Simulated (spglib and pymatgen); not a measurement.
In₂Te₃ structure problem

Space group R-3m, hexagonal axes (No. 166); a = 4.3482 Å, b = 4.3482 Å, c = 29.3671 Å, α = 90.00°, β = 90.00°, γ = 120.00°

```tsv
atom	site	symmetry	x	y	z
In	6c	3m	0.0000	0.0000	0.4007
Te	6c	3m	0.0000	0.0000	0.2145
Te	3a	-3m	0.0000	0.0000	0.0000
```

**Question.** Which lines does a powder of this crystal give with Cu Kα radiation (λ = 1.54184 Å)?

**Answer.** Simulated powder pattern, Cu Kα, λ = 1.54184 Å (kinematic, ideal powder, no thermal factors, no anomalous dispersion; the 30 strongest lines at most, above 1 %, up to 2θ = 90°):

```
2θ (°)  I/Imax (%)          hkl
------  ----------  -----------
9.03           2.1       (0003)
18.12          4.6       (0006)
26.60          2.9   (1 0 -1 4)
27.33          2.8       (0009)
28.15          100   (0 1 -1 5)
34.11          3.3   (0 1 -1 8)
38.89           32  (1 0 -1 10)
41.46          5.5  (0 1 -1 11)
41.54           38   (1 1 -2 0)
45.66          2.5   (1 1 -2 6)
46.38          4.1   (0 0 0 15)
46.90          4.2  (1 0 -1 13)
49.76          2.2  (0 1 -1 14)
50.44          3.1   (1 1 -2 9)
50.93           19   (2 0 -2 5)
55.71          3.8  (1 0 -1 16)
58.21          9.7  (0 2 -2 10)
60.14          1.8  (2 0 -2 11)
64.00          9.2  (1 1 -2 15)
67.74           16   (1 2 -3 5)
68.60          2.0  (0 1 -1 20)
71.83          1.8  (0 2 -2 16)
72.42          4.4  (1 1 -2 18)
74.01          9.4  (2 1 -3 10)
75.73          1.8  (1 2 -3 11)
75.78          6.2   (3 0 -3 0)
79.22          2.4  (0 1 -1 23)
79.61          1.8  (2 1 -3 13)
81.91          2.9  (1 1 -2 21)
86.54          2.2  (2 1 -3 16)
```

Coordinates from mp-1068510 of the Materials Project (computed, not measured). By spglib and pymatgen, symprec 0.01 Å.
